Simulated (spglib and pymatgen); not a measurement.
Yb(MnSb)2 in P-3m1

Space group P-3m1 (No. 164); a = 4.4523 Å, b = 4.4523 Å, c = 7.5897 Å, α = 90.00°, β = 90.00°, γ = 120.00°

```
atom  site  symmetry       x       y       z
----  ----  --------  ------  ------  ------
Yb      1a      -3m.  0.0000  0.0000  0.0000
Mn      2d       3m.  0.6667  0.3333  0.3805
Sb      2d       3m.  0.3333  0.6667  0.2539
```

In a 2×2×2 supercell of the conventional cell, repeated periodically, the Yb atom at (0.0000, 0.0000, 0.0000) of the first cell is removed; no atom relaxes.

Task: Give the symmetry of the changed crystal and its independent sites.

Result: Trigonal, point group -3m (order 12, from 12), Pearson symbol hP39. (No energy is implied.) Sites in one of the equivalent settings:

Space group P-3m1 (No. 164); a = b = 8.9045 Å, c = 15.1794 Å, α = β = 90.00°, γ = 120.00°

| atom | site | symmetry | x | y | z |
|---|---|---|---|---|---|
| Yb | 1b | -3m. | 0.0000 | 0.0000 | 0.5000 |
| Yb | 3e | .2/m. | 0.0000 | 0.5000 | 0.0000 |
| Yb | 3f | .2/m. | 0.5000 | 0.5000 | 0.5000 |
| Mn | 6i | .m. | 0.3333 | 0.1667 | 0.1902 |
| Mn | 6i | .m. | 0.1667 | 0.3333 | 0.3098 |
| Mn | 2d | 3m. | 0.3333 | 0.6667 | 0.1902 |
| Mn | 2d | 3m. | 0.6667 | 0.3333 | 0.3098 |
| Sb | 6i | .m. | 0.3333 | 0.1667 | 0.3730 |
| Sb | 6i | .m. | 0.1667 | 0.3333 | 0.1270 |
| Sb | 2d | 3m. | 0.3333 | 0.6667 | 0.3730 |
| Sb | 2d | 3m. | 0.6667 | 0.3333 | 0.1270 |

Structure: Materials Project mp-4836, relaxed with DFT. Analysis: spglib and pymatgen, 0.01 Å.
